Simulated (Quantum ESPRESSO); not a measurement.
## Magnetic state of VFe3 from several starts

Wanted: the moments of VFe3 and the energy of each order that was tried.

Program: Quantum ESPRESSO 7.5. Level of theory: PBE; plane waves with GBRV 1.5 PBE potentials, no spin-orbit coupling. Results are calculated unless marked as measured.

Report form: the programs' logs are mostly left out.

## 1. The starting structure

It takes space group P4/mmm (No. 123, tetragonal). The conventional cell has a = 4.111 Å, b = 4.111 Å, c = 2.907 Å, α = 90.00°, β = 90.00°, γ = 90.00°. V has 8 Fe at 2.52 Å nearest. Fe has 4 V at 2.52 Å and 4 Fe at 2.52 Å nearest. Fe has 8 Fe at 2.52 Å nearest. Farther neighbours are not listed.

The cell was typed by rule, not taken from a database of measured structures.

## 2. Start 1: ferro ++++++++

The signs are those of the starting moments on the seeded atoms, the atoms that are given a moment.

The input, pw.in:

```
&CONTROL
  calculation = 'scf'
  prefix = 'pwscf'
  outdir = './tmp'
  pseudo_dir = './pseudo'
  disk_io = 'nowf'
/
&SYSTEM
  ibrav = 0
  celldm(1) = 8
  nat = 8
  ntyp = 2
  ecutwfc = 40
  ecutrho = 280
  nbnd = 84
  occupations = 'smearing'
  smearing = 'fd'
  degauss = 0.00367493
  nspin = 2
  starting_magnetization(1) = 0.0769
  starting_magnetization(2) = 0.1562
/
&ELECTRONS
  conv_thr = 1.6d-08
  electron_maxstep = 150
  mixing_beta = 0.3
/
ATOMIC_SPECIES
V      50.9415 v_pbe_v1.4.uspp.F.UPF
Fe     55.8450 fe_pbe_v1.5.uspp.F.UPF
CELL_PARAMETERS alat
   1.3733584610718    0.0000000000000    0.0000000000000
   0.0000000000000    1.3733584610718    0.0000000000000
   0.0000000000000    0.0000000000000    0.6866792305359
ATOMIC_POSITIONS crystal
V       0.0000000000    0.0000000000    0.0000000000
Fe      0.2500000000    0.2500000000    0.5000000000
Fe      0.0000000000    0.5000000000    0.0000000000
Fe      0.2500000000    0.7500000000    0.5000000000
Fe      0.5000000000    0.0000000000    0.0000000000
Fe      0.7500000000    0.2500000000    0.5000000000
V       0.5000000000    0.5000000000    0.0000000000
Fe      0.7500000000    0.7500000000    0.5000000000
K_POINTS automatic
6 6 11 0 0 0
```

Started as:

```
$ OMP_NUM_THREADS=1 mpirun -n 4 pw.x -nk 4 -in pw.in > pw.out
```

Run time: 3.8 min. Hardware: 4 MPI ranks of Intel Xeon Platinum 8488C (Sapphire Rapids), shared host; peak memory 0.96 GiB.

Spin moment in the atom's sphere by atom:

```
atom  spin moment in the atom's sphere (μB)
  V1                                  -1.12
 Fe2                                   2.04
 Fe3                                   2.53
 Fe4                                   2.04
 Fe5                                   2.53
 Fe6                                   2.04
  V7                                  -1.12
 Fe8                                   2.04
```

Numbers from this step:

```
smearing term TS       : 0.04084 eV
magnetization          : 10.20 μB
absolute magnetization : 16.38 μB
final state            : ferrimagnetic
```

The typed signs were not kept.

Spin density in the ab plane at fractional z = 0.000, with atoms of V and Fe within 0.2 Å of it.

Values in e/Å³, 16 rows by 16 columns, each cell a mean:
```
-0.9 -0.5 -0.1 -0.1  0.0  0.1  0.5  2.3  3.6  1.2  0.2  0.0  0.0 -0.1 -0.2 -0.8
-0.2 -0.2 -0.1  0.0  0.0  0.0  0.1  0.5  0.7  0.3  0.1  0.0  0.0 -0.1 -0.1 -0.2
-0.1 -0.1  0.0  0.0  0.0  0.0  0.0  0.1  0.1  0.0  0.0  0.0  0.0  0.0 -0.1 -0.1
 0.0  0.0  0.0  0.0  0.0  0.0  0.0  0.0  0.0  0.0  0.0  0.0  0.0  0.0  0.0  0.0
 0.0  0.0  0.0  0.0  0.0  0.0  0.0 -0.1 -0.1  0.0  0.0  0.0  0.0  0.0  0.0  0.0
 0.3  0.1  0.0  0.0  0.0  0.0 -0.1 -0.1 -0.1 -0.1 -0.1  0.0  0.0  0.0  0.1  0.2
 2.0  0.6  0.1  0.0  0.0 -0.1 -0.2 -0.5 -0.5 -0.3 -0.1  0.0  0.0  0.0  0.3  1.2
 5.1  2.0  0.3  0.0  0.0 -0.1 -0.2 -0.9 -1.0 -0.5 -0.1 -0.1  0.0  0.1  0.7  3.6
 3.6  1.2  0.2  0.0  0.0 -0.1 -0.2 -0.8 -0.9 -0.5 -0.1 -0.1  0.0  0.1  0.5  2.3
 0.7  0.3  0.1  0.0  0.0 -0.1 -0.1 -0.2 -0.2 -0.2 -0.1  0.0  0.0  0.0  0.1  0.5
 0.1  0.0  0.0  0.0  0.0  0.0 -0.1 -0.1 -0.1 -0.1  0.0  0.0  0.0  0.0  0.0  0.1
 0.0  0.0  0.0  0.0  0.0  0.0  0.0  0.0  0.0  0.0  0.0  0.0  0.0  0.0  0.0  0.0
-0.1  0.0  0.0  0.0  0.0  0.0  0.0  0.0  0.0  0.0  0.0  0.0  0.0  0.0  0.0 -0.1
-0.1 -0.1 -0.1  0.0  0.0  0.0  0.1  0.2  0.3  0.1  0.0  0.0  0.0  0.0 -0.1 -0.1
-0.5 -0.3 -0.1  0.0  0.0  0.0  0.3  1.2  2.0  0.6  0.1  0.0  0.0 -0.1 -0.2 -0.5
-1.0 -0.5 -0.1 -0.1  0.0  0.1  0.7  3.6  5.1  2.0  0.3  0.0  0.0 -0.1 -0.2 -0.9
```
Columns run along a (5.8 Å), rows up along b (5.8 Å). Atoms in or near the plane, at fractional coordinates: V at (0.00, 0.00), Fe at (0.00, 0.50), Fe at (0.50, 0.00), V at (0.50, 0.50).

Valence density in the ab plane at fractional z = 0.000, with atoms of V and Fe within 0.2 Å of it. It is the smooth field of the valence electrons, not physical close to the nuclei.

Ten steps, logarithmic in the rise over the least value, from '_' (0 e/Å³) to '@' (22 e/Å³), each cell a mean:
```
%%##--____..++@@@@##--____..==%%
++--..______::++++--..______::==
..____________....____________..
________________________________
________________________________
--::________..----::________..--
%%**::______--####++::______--##
@@%%--____..++%%####--____..++@@
@@##--____..==%%%%##--____..++@@
++--..______::==++--..______::++
..____________....____________..
________________________________
________________________________
--::________..----::________..--
##++::______--##%%**::______--##
####--____..++@@@@%%--____..++%%
```
Columns run along a (5.8 Å), rows up along b (5.8 Å). Atoms in or near the plane, at fractional coordinates: V at (0.00, 0.00), Fe at (0.00, 0.50), Fe at (0.50, 0.00), V at (0.50, 0.50).

## 3. Start 2: ferri −+++++−+

pw.in: that of step 2 with these lines changed.

```diff
@@ -14,3 +14,3 @@
   ecutrho = 280
-  nbnd = 84
+  nbnd = 82
   occupations = 'smearing'
@@ -19,3 +19,3 @@
   nspin = 2
-  starting_magnetization(1) = 0.0769
+  starting_magnetization(1) = -0.0769
   starting_magnetization(2) = 0.1562
```

Elapsed: 3.4 min, on 4 MPI ranks; peak memory 0.94 GiB; 13 min of CPU time.

Spin moment in the atom's sphere by atom:

```
atom  spin moment in the atom's sphere (μB)
  V1                                  -1.12
 Fe2                                   2.04
 Fe3                                   2.53
 Fe4                                   2.04
 Fe5                                   2.53
 Fe6                                   2.04
  V7                                  -1.11
 Fe8                                   2.04
```

Numbers from this step:

```yaml
smearing_term_ts: 0.04084 eV
magnetization: 10.20 μB
absolute_magnetization: 16.37 μB
final_state: ferrimagnetic
```

Spin density in the ab plane at fractional z = 0.000, with atoms of V and Fe within 0.2 Å of it.

Values in e/Å³, 16 rows by 16 columns, each cell a mean:
```
-0.9 -0.5 -0.1 -0.1  0.0  0.1  0.5  2.3  3.6  1.2  0.2  0.0  0.0 -0.1 -0.2 -0.8
-0.2 -0.2 -0.1  0.0  0.0  0.0  0.1  0.5  0.7  0.3  0.1  0.0  0.0 -0.1 -0.1 -0.2
-0.1 -0.1  0.0  0.0  0.0  0.0  0.0  0.1  0.1  0.0  0.0  0.0  0.0  0.0 -0.1 -0.1
 0.0  0.0  0.0  0.0  0.0  0.0  0.0  0.0  0.0  0.0  0.0  0.0  0.0  0.0  0.0  0.0
 0.0  0.0  0.0  0.0  0.0  0.0  0.0 -0.1 -0.1  0.0  0.0  0.0  0.0  0.0  0.0  0.0
 0.3  0.1  0.0  0.0  0.0  0.0 -0.1 -0.1 -0.1 -0.1 -0.1  0.0  0.0  0.0  0.1  0.2
 2.0  0.6  0.1  0.0  0.0 -0.1 -0.2 -0.5 -0.5 -0.3 -0.1  0.0  0.0  0.0  0.3  1.2
 5.1  2.0  0.3  0.0  0.0 -0.1 -0.2 -0.9 -1.0 -0.5 -0.1 -0.1  0.0  0.1  0.7  3.6
 3.6  1.2  0.2  0.0  0.0 -0.1 -0.2 -0.8 -0.9 -0.5 -0.1 -0.1  0.0  0.1  0.5  2.3
 0.7  0.3  0.1  0.0  0.0 -0.1 -0.1 -0.2 -0.2 -0.2 -0.1  0.0  0.0  0.0  0.1  0.5
 0.1  0.0  0.0  0.0  0.0  0.0 -0.1 -0.1 -0.1 -0.1  0.0  0.0  0.0  0.0  0.0  0.1
 0.0  0.0  0.0  0.0  0.0  0.0  0.0  0.0  0.0  0.0  0.0  0.0  0.0  0.0  0.0  0.0
-0.1  0.0  0.0  0.0  0.0  0.0  0.0  0.0  0.0  0.0  0.0  0.0  0.0  0.0  0.0 -0.1
-0.1 -0.1 -0.1  0.0  0.0  0.0  0.1  0.2  0.3  0.1  0.0  0.0  0.0  0.0 -0.1 -0.1
-0.5 -0.3 -0.1  0.0  0.0  0.0  0.3  1.2  2.0  0.6  0.1  0.0  0.0 -0.1 -0.2 -0.5
-1.0 -0.5 -0.1 -0.1  0.0  0.1  0.7  3.6  5.1  2.0  0.3  0.0  0.0 -0.1 -0.2 -0.9
```
Columns run along a (5.8 Å), rows up along b (5.8 Å). Atoms in or near the plane, at fractional coordinates: V at (0.00, 0.00), Fe at (0.00, 0.50), Fe at (0.50, 0.00), V at (0.50, 0.50).

Valence density in the ab plane at fractional z = 0.000, with atoms of V and Fe within 0.2 Å of it. It is the smooth field of the valence electrons, not physical close to the nuclei.

Ten steps, logarithmic in the rise over the least value, from '0' (0 e/Å³) to '9' (22 e/Å³), each cell a mean:
```
8730015997300148
5310002553100024
1000000110000001
0000000000000000
0000000000000000
3200001332000013
8620003775200037
9830015877300159
9730014887300159
5310002453100025
1000000110000001
0000000000000000
0000000000000000
3200001332000013
7520003786200037
7730015998300158
```
Columns run along a (5.8 Å), rows up along b (5.8 Å). Atoms in or near the plane, at fractional coordinates: V at (0.00, 0.00), Fe at (0.00, 0.50), Fe at (0.50, 0.00), V at (0.50, 0.50).

## 4. Start 3: no spin polarisation

pw.in: that of step 3 with these lines changed.

```diff
@@ -14,3 +14,3 @@
   ecutrho = 280
-  nbnd = 82
+  nbnd = 76
   occupations = 'smearing'
@@ -18,5 +18,2 @@
   degauss = 0.00367493
-  nspin = 2
-  starting_magnetization(1) = -0.0769
-  starting_magnetization(2) = 0.1562
 /
```

Run time: 79 s. Hardware: 4 MPI ranks; peak memory 0.68 GiB; 5.2 min of CPU time.

Numbers from this step:

- smearing term TS: 0.2116 eV
- final state: non-magnetic (no spin polarisation)

## 5. Energies of the orders

An order is kept where moments of 0.15 μB or more survive with the typed signs; meshes match where a doubled cell samples the same k points as the first cell.

Ferrimagnetic means that a moment over 0.15 μB on a transition or rare-earth metal, induced ones included, opposes the net moment. Orders:

```
               start    final state  typed order kept  energy over the lowest (meV a seeded atom)  largest site moment (μB)  net moment (μB a cell of the first run)  mesh matched  CPU time (s)
      ferro ++++++++  ferrimagnetic                no                                           0                     2.532                                     10.2           yes         922.6
      ferri -+++++-+  ferrimagnetic               yes                                           0                     2.532                                     10.2           yes         804.9
no spin polarisation   non-magnetic                 -                                       356.9                         0                                        0           yes         314.1
```

## 6. What came out

* lowest state found: ferrimagnetic (from ferro ++++++++ and ferri -+++++-+)
* largest site moment: 2.53 μB
* state without moments: 357 meV a seeded atom higher

**Reading.** 1 start left the typed signs, so such an energy belongs to the state reached, not the one typed. This is the lowest of 3 collinear or spinless starts, no proof of the ground state. The cell was built by rule and the atoms were not relaxed, which can move these energies.

[Logs and program files are shortened in this print: banners, set-up blocks, solver, clock and traceback lines can be left out without a mark of their own.]

[Logs are printed without paths, hosts, clocks, repeated set-up lines and the standing remarks that a program may print on its own settings, such as how far it seeks lower states.]

[Hosts, paths, dates, database ids (printed as entryN), source tags and the programs' standing remarks are cut or masked in the printed files.]

[Where a cell is said to come from a database of computed structures, the database is the Materials Project.]
